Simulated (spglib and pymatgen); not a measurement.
Space group I-4m2 (No. 119); a = 4.1160 Å, b = 4.1160 Å, c = 10.5865 Å, α = 90.00°, β = 90.00°, γ = 90.00°

```tsv
atom	site	symmetry	x	y	z
Sm	2a	-4m2	0.0000	0.0000	0.0000
Ga	4e	2mm.	0.0000	0.0000	0.3843
Ga	2c	-4m2	0.0000	0.5000	0.2500
Cu	2d	-4m2	0.5000	0.0000	0.2500
```

### Question
Generate every atomic position in the conventional cell.

### Answer
10 atoms, in fractional coordinates:

```tsv
atom	x	y	z
Sm	0.0000	0.0000	0.0000
Sm	0.5000	0.5000	0.5000
Ga	0.0000	0.0000	0.3843
Ga	0.0000	0.0000	0.6157
Ga	0.5000	0.5000	0.1157
Ga	0.5000	0.5000	0.8843
Ga	0.0000	0.5000	0.2500
Ga	0.5000	0.0000	0.7500
Cu	0.0000	0.5000	0.7500
Cu	0.5000	0.0000	0.2500
```

The structure is the DFT-relaxed one (GGA, GGA+U or r2SCAN) of Materials Project entry mp-1219014. By spglib and pymatgen, symprec 0.01 Å.
